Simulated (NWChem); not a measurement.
Isomers of C2H6F2Si, each optimised at PBE0/def2-SVP with NWChem, gas phase unless a solvent is named. Flexible species stand in one conformer each, which need not be the lowest. 

A: C[C@@H](F)[SiH2]F
B: F[Si](C)(F)C
C: [SiH2](C)C(F)F
D: CC(F)(F)[SiH3]

Problem. Rank them by dipole (D), PBE0/def2-SVP, lowest first.

Solution. C (1.49), D (1.92), B (2.51), A (2.59)
